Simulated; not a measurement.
Band structure of a (101) slab of Li2O (cut from a parent of space group no. 225; 24 atoms in the cell).

```xyz
24
Lattice="4.6537 0.0000 0.0000 0.0000 6.5813 0.0000 0.0000 0.0000 16.9360" Properties=species:S:1:pos:R:3 pbc="T T T"
Li     1.1712     1.2868     7.6377
Li     3.5337     1.2788     7.6353
Li     3.4885     6.2260     6.0120
Li     1.1294     6.2367     5.9867
Li     1.1838     4.5926     7.6449
Li     3.4917     4.5460     7.6573
Li     3.4611     2.9385     6.0129
Li     1.1758     2.9748     6.0289
Li     1.1650     4.5695    10.9325
Li     3.5031     4.5744    10.9335
Li     3.4703     2.9258     9.2861
Li     1.1176     2.9331     9.2916
Li     1.1777     1.2992    10.9202
Li     3.4715     1.2559    10.9518
Li     3.4692     6.2472     9.3089
Li     1.1793     6.2427     9.2536
O      0.0005     2.9429     7.6453
O      2.3217     1.2878     5.9866
O     -0.0035     6.2444     7.6384
O      2.3469     4.5899     5.9666
O      0.0187     6.2534    10.9345
O      2.3509     4.5746     9.2947
O     -0.0308     2.9333    10.9647
O      2.3438     1.3041     9.3079
```

Method of the run: PBE, PAW files (plane waves).

Settings: kpoints.mp_grid.grid = 4 3 1; hamiltonian.xc = pbe; hamiltonian.pseudopotentials = {kind: paw} (the program's default PAW files); scf.occupations.method = methfessel_paxton; scf.occupations.width = 0.01 Ry; kpoints.band_path.npoints = 10; efield.axis = 3; efield.dipole_correction = true.

The starting cell comes from a database of computed structures (which also holds hypothetical and non-ambient phases and stackings), without a prior relaxation at this level. The slab is cut from that crystal, and its faces are unrelaxed. Its atoms were displaced at random. Spin polarisation is off, though cut faces can carry moments; a gap of a slab can lie between surface states.

Q: Predict the gap along the standard path and the places of the band edges.

A: The gap along the path is 3.13 eV, direct at Γ to within 0.01 eV.

Levels in eV from the top of the valence band on the path, bands 45 to 52:
| point | 45 | 46 | 47 | 48 | 49 | 50 | 51 | 52 |
|---|---|---|---|---|---|---|---|---|
| Γ | -0.13 | -0.08 | -0.07 | 0.00 | 3.13 | 3.36 | 4.87 | 4.89 |
| X | -0.18 | -0.11 | -0.09 | -0.05 | 4.12 | 4.14 | 5.75 | 5.76 |
| S | -0.24 | -0.18 | -0.17 | -0.16 | 4.82 | 4.83 | 4.87 | 4.89 |
| Y | -0.43 | -0.42 | -0.29 | -0.27 | 3.84 | 3.88 | 3.88 | 3.92 |

Keys are those of the program.
